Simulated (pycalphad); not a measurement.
All values are pycalphad results on the COST 507 light-alloy database (1999) (1 atm), not direct measurements. These are 1990s assessments: newer ones move some temperatures and phases. Phase fractions are per mole of atoms.

Alloy Ti-16.6Mn (at.%). At 1710 K the liquid holds 17.6 and the BCC_A2 solid 8.89 at.% Mn; the final invariant liquid holds 38 at.%.

Task: Use the Scheil equation x_L = x₀ f_L^(k−1) with a constant partition coefficient to estimate the liquid left at the invariant point, and compare with a stepwise Scheil-Gulliver run on the full database.

Result: k = 0.51, so f_L = (38/16.6)^(1/(k − 1)) ≈ 0.19. The stepwise run (steps of 4 K), in which k changes along the path, leaves 0.11 at 1456 K.

BCC_A2 is bcc.
